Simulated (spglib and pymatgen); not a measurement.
Space group Pnma (No. 62); a = 7.5242 Å, b = 4.0538 Å, c = 9.9297 Å, α = β = γ = 90.00°

| atom | site | symmetry | x | y | z |
|---|---|---|---|---|---|
| Dy | 4c | .m. | 0.2315 | 0.2500 | 0.3414 |
| Te | 4c | .m. | 0.0855 | 0.2500 | 0.6486 |
| As | 4c | .m. | 0.0960 | 0.2500 | 0.0391 |

All Dy atoms are moved by 0.15 Å along [010], the rest is kept.

### Question
Which space group has the crystal after this change?

### Answer
Orthorhombic, point group mm2 (order 4, from 8), Pearson symbol oP12. (No energy is implied.) Sites in one of the equivalent settings:

Space group Pna2₁ (No. 33); a = 7.5242 Å, b = 9.9297 Å, c = 4.0538 Å, α = 90.00°, β = 90.00°, γ = 90.00°

| atom | site | symmetry | x | y | z |
|---|---|---|---|---|---|
| Dy | 4a | 1 | 0.2315 | 0.3414 | 0.2130 |
| Te | 4a | 1 | 0.0855 | 0.6486 | 0.2500 |
| As | 4a | 1 | 0.0960 | 0.0391 | 0.2500 |

Coordinates from mp-1212803 of the Materials Project (computed, not measured). Analysis: spglib and pymatgen, 0.01 Å.
